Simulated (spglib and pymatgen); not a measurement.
```
CELL_PARAMETERS angstrom
      2.50860    -3.46572     0.00000
      2.50860     3.46572     0.00000
      0.00000     0.00000     6.92083
ATOMIC_POSITIONS crystal
  Ba 0.00000 0.00000 0.00000
  Sr 0.50000 0.50000 0.50000
```

Q: Compute the reciprocal basis b1, b2, b3 (a_i·b_j = 2π δ_ij).

A: rows in 1/Å:
```
 1.2523  -0.9065   0.0000
 1.2523   0.9065   0.0000
 0.0000   0.0000   0.9079
```

Zone volume 2.061 Å⁻³.

Q: Reduce the Γ-centred 6×6×4 Monkhorst–Pack mesh by symmetry and time reversal: how many points are left?

A: 39 of 144.

Coordinates from mp-1227725 of the Materials Project (computed, not measured). Worked out with spglib and pymatgen to 0.01 Å.
